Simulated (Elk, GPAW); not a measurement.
An Elk input for a self-consistent single point of ZrTi (P1, 2 atoms in the cell) (DFT, LDA (PW92), all-electron FP-LAPW, Elk's shipped species files, APW+lo basis with extra local orbitals):

```
tasks
  0

xctype
  3

rgkmax
  7.5

gmaxvr
  14.0

nxlo
  2

lorbcnd
  .true.

lmaxi
  2

stype
  0

swidth
  0.00367493

avec
    5.7630807547    0.0000000000    0.0000000000
    0.0000000000    5.7630807547    0.0000000000
    0.0000000000    0.0000000000    7.7739836774

sppath
  './'

atoms
  2   : nspecies
  'Zr.in'   : spfname
  1   : natoms; atposl, bfcmt below
  0.5021800000  0.5004330000  0.5166400000    0.0 0.0 0.0
  'Ti.in'   : spfname
  1   : natoms; atposl, bfcmt below
  -0.0021800000  -0.0004330000  -0.0166400000    0.0 0.0 0.0

ngridk
  8 8 6
```

Task: Translate this input to GPAW.

Result: This is the input that was run; spellings and numerical settings could be chosen otherwise.

```python
from ase import Atoms
from ase.units import GPa
from gpaw import GPAW, PW

atoms = Atoms(['Zr', 'Ti'],
              cell=[[3.049691, 0.000000, 0.000000],
                    [0.000000, 3.049691, 0.000000],
                    [0.000000, 0.000000, 4.113815]],
              positions=[[1.531494, 1.526166, 2.125361],
                         [-0.006648, -0.001321, -0.068454]],
              pbc=True)

calc = GPAW(mode=PW(800),
            xc='LDA',
            kpts={'size': (8, 8, 6), 'gamma': True},
            occupations={'name': 'methfessel-paxton', 'width': 0.1, 'order': 0},
            nbands=-10,
            convergence={'density': 1e-05},
            symmetry={'symmorphic': False, 'tolerance': 0.0005},
            maxiter=120)

atoms.calc = calc

energy = atoms.get_potential_energy()
print('Energy (eV):', round(energy, 6))
forces = atoms.get_forces()
print('Forces (eV/Ang):')
print(forces.round(5))
stress = atoms.get_stress()
print('Stress (GPa, Voigt):', (stress / GPa).round(4))
```

Basis, cutoffs, solver keys and any potentials are the target program's own. This input uses DFT LDA (Perdew-Wang 92), plane waves, GPAW PAW datasets LDA (gpaw-data 1.0.1). LDA parametrisations can differ slightly between programs.

The starting cell comes from a database of computed structures (which also holds hypothetical and non-ambient phases and stackings), without a prior relaxation at this level. Its atoms were displaced at random from the sites of space group no. 123. For this run, on top of that: lattice scaled by 0.98.
